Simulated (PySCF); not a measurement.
Gas-phase reaction: 5 CaF + 2 C → 5 Ca + C2F5

Energies from PySCF, thermal terms from the rigid-rotor harmonic-oscillator model, ideal gas at 1 bar. † marks an energy on the PBE0/def2-TZVP geometry and frequencies; other levels use their own. 6-31G* has spherical d functions here. Open shells (unrestricted): CaF (multiplicity 2), C (multiplicity 3), C2F5 (multiplicity 2); the rest are closed-shell singlets. Spin-orbit splitting is ignored; it lowers the true energy and changes the entropy of C. B3LYP is the form with VWN-RPA correlation. C2F5: computed as isolated molecules; such fragments, hydroxides, amides, oligomers or adducts are transient or little studied in the gas.

r2SCAN/def2-TZVP† gives ΔH°(298 K) = 74 kJ.

Question: What do PBE0/def2-QZVP†, M06-2X/def2-TZVP†, B3LYP/6-31G* give?

Answer: PBE0/def2-QZVP†: -25 kJ; M06-2X/def2-TZVP†: -223 kJ; B3LYP/6-31G*: -586 kJ. For scale, ΔH°(298 K) is 74 kJ at this level, -157 kJ at ωB97M-V/def2-TZVP†, and runs from -586 to 180 kJ over the 18 levels computed.
